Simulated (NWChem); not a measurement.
|  | SMILES | formula | geometry optimised at |
|---|---|---|---|
| A | [O](C)[Be][SiH3] | CH6BeOSi | PBE0/def2-SVP |
| B | C=C=CB(O)F | C3H4BFO | PBE0/def2-SVP |
| C | [Cl][Bi]([Br])[Br] | BiBr2Cl | PBE0/def2-SVP |
| D | C[Si](O)(F)Cl | CH4ClFOSi | PBE0/def2-SVP |

Question: Rank by dipole moment, lowest first, as NWChem gives it at PBE/def2-TZVP; def2 core potentials past Kr. Flexible species stand in one conformer each, which need not be the lowest.

Answer: D (1.13 D), A (2.33 D), B (2.61 D), C (3.39 D)
